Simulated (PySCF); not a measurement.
C2H6As, SMILES C[As]C, multiplicity 2.

Geometry: B3LYP-D3(BJ)/def2-SVP. The isomer is the one that the SMILES or the coordinates give; other isomers of the formula were not compared.

Level of theory: TDA-PBE/def2-SVPD (PySCF).

Vertical excitations. Isolated molecule, no solvent.

Computed UV-visible absorptions:
```json
[
 {"state": "root 1", "energy (eV)": "2.98", "λ (nm)": "416", "f": "0.005", "main pairs": "β HOMO→LUMO 99 %"},
 {"state": "root 2", "energy (eV)": "4.26", "λ (nm)": "291", "f": "0.000", "main pairs": "α HOMO→LUMO 46 %, β HOMO−1→LUMO 54 %"},
 {"state": "root 3", "energy (eV)": "4.55", "λ (nm)": "273", "f": "0.000", "main pairs": "α HOMO→LUMO 54 %, β HOMO−1→LUMO 46 %"},
 {"state": "root 4", "energy (eV)": "4.64", "λ (nm)": "267", "f": "0.008", "main pairs": "α HOMO→LUMO+1 99 %"},
 {"state": "root 5", "energy (eV)": "5.34", "λ (nm)": "232", "f": "0.014", "main pairs": "α HOMO→LUMO+2 99 %"},
 {"state": "root 6", "energy (eV)": "5.71", "λ (nm)": "217", "f": "0.000", "main pairs": "α HOMO−1→LUMO 39 %, β HOMO→LUMO+1 57 %"},
 {"state": "root 7", "energy (eV)": "6.21", "λ (nm)": "200", "f": "0.001", "main pairs": "α HOMO−1→LUMO+1 21 %, β HOMO→LUMO+2 76 %"},
 {"state": "root 8", "energy (eV)": "6.37", "λ (nm)": "195", "f": "0.000", "main pairs": "α HOMO→LUMO+3 78 %, β HOMO−3→LUMO 22 %"},
 {"state": "root 9", "energy (eV)": "6.39", "λ (nm)": "194", "f": "0.000", "main pairs": "β HOMO−2→LUMO 91 %"},
 {"state": "root 10", "energy (eV)": "6.46", "λ (nm)": "192", "f": "0.043", "main pairs": "α HOMO→LUMO+4 98 %"}
]
```
Unrestricted roots are not spin-pure.
